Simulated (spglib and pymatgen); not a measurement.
Space group I4cm (No. 108); a = b = 8.0919 Å, c = 23.3276 Å, α = β = γ = 90.00°

```
atom  site  symmetry       x       y       z
----  ----  --------  ------  ------  ------
Sm      8c       ..m  0.1636  0.3364  0.3136
Sm      8c       ..m  0.3349  0.1651  0.1945
Sm      4a       4..  0.0000  0.0000  0.1079
Sm      4a       4..  0.0000  0.0000  0.3922
Al      4a       4..  0.0000  0.0000  0.2500
Al      8c       ..m  0.1192  0.3808  0.0959
Fe      8c       ..m  0.1772  0.3228  0.4394
Fe      8c       ..m  0.3237  0.1763  0.0553
Fe     16d         1  0.2081  0.0678  0.4986
Fe      4b      2.mm  0.0000  0.5000  0.4996
Fe      8c       ..m  0.3852  0.1148  0.4048
```

Primitive lattice vectors (Å):
```
 -4.0459    4.0459   11.6638
  4.0459   -4.0459   11.6638
  4.0459    4.0459  -11.6638
```

**Question.** Give the reciprocal lattice vectors (with 2π) and the volume of the Brillouin zone.

**Answer.** rows in 1/Å:
```
0.0000  0.7765  0.2693
0.7765  0.0000  0.2693
0.7765  0.7765  0.0000
```

Zone volume 0.3248 Å⁻³.

**Question.** Reduce the Γ-centred 8×8×8 Monkhorst–Pack mesh by symmetry and time reversal: how many points are left?

**Answer.** 59 of 512.

Coordinates from mp-1219263 of the Materials Project (computed, not measured). Analysis: spglib and pymatgen, 0.01 Å.
